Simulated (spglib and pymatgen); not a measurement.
Dy₂Be₂SiO₇ in P-42₁m

Space group P-42₁m (No. 113); a = b = 7.3443 Å, c = 4.7923 Å, α = β = γ = 90.00°

```csv
atom,site,symmetry,x,y,z
Dy,4e,..m,0.1587,0.3413,0.5104
Be,4e,..m,0.1360,0.6360,0.0410
Si,2a,-4..,0.0000,0.0000,0.0000
O,2c,2.mm,0.0000,0.5000,0.1842
O,4e,..m,0.3595,0.1405,0.2913
O,8f,1,0.1634,0.0809,0.8003
```

How many optical modes are there at Γ, of which symmetry, and which show in IR and Raman spectra?

Point group -42m, 24 atoms in the primitive cell, 72 modes. Γ = 10A1 + 6A2 + 7B1 + 11B2 + 19E. Acoustic: B2 + E. IR active: 10B2 + 18E. Raman active: 10A1 + 7B1 + 10B2 + 18E. Silent: 6A2. (Labels as in phonopy's character tables, standard setting.)

The structure is the DFT-relaxed one (GGA, GGA+U or r2SCAN) of Materials Project entry mp-1213057. By spglib and pymatgen, symprec 0.01 Å.
